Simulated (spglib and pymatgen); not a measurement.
**CeCrSe$_{3}$ in Pnma**

```cif
data_Ce4Cr4Se12
_chemical_formula_sum 'Ce4 Cr4 Se12'
_space_group_name_H-M_alt 'Pnma'
_space_group_IT_number 62
_space_group_name_Hall '-P 2ac 2n'
_cell_length_a 8.21435
_cell_length_b 3.95426
_cell_length_c 13.73208
_cell_angle_alpha 90.000
_cell_angle_beta 90.000
_cell_angle_gamma 90.000
loop_
_atom_site_label
_atom_site_type_symbol
_atom_site_symmetry_multiplicity
_atom_site_Wyckoff_symbol
_atom_site_fract_x
_atom_site_fract_y
_atom_site_fract_z
_atom_site_occupancy
Ce1 Ce 4 c 0.09134 0.25000 0.82801 1
Cr1 Cr 4 c 0.33899 0.25000 0.05216 1
Se1 Se 4 c 0.01433 0.75000 0.39199 1
Se2 Se 4 c 0.19188 0.25000 0.21242 1
Se3 Se 4 c 0.34120 0.25000 0.49466 1
```

**Question.** How many optical modes are there at Γ, of which symmetry, and which show in IR and Raman spectra?

**Answer.** Point group mmm, 20 atoms in the primitive cell, 60 modes. Γ = 10Ag + 5B1g + 10B2g + 5B3g + 5Au + 10B1u + 5B2u + 10B3u. Acoustic: B1u + B2u + B3u. IR active: 9B1u + 4B2u + 9B3u. Raman active: 10Ag + 5B1g + 10B2g + 5B3g. Silent: 5Au. (Labels as in phonopy's character tables, standard setting.)

**Question.** Can this crystal be polar, piezoelectric or chiral, and how many independent tensor components has it?

**Answer.** 
* **Point group**: mmm
* **Centre of inversion**: yes
* **Chiral (Sohncke) group**: no
* **Spontaneous polarisation**: forbidden
* **Dielectric tensor**: 3 independent; non-zero ε11, ε22, ε33
* **Piezoelectric tensor**: all zero
* **Elastic tensor**: 9 independent; non-zero C11, C12, C13, C22, C23, C33, C44, C55, C66

(Cartesian frame: a along x, b in the xy plane; Voigt indices.)

Structure: Materials Project mp-20170, relaxed with DFT. By spglib and pymatgen, symprec 0.01 Å.
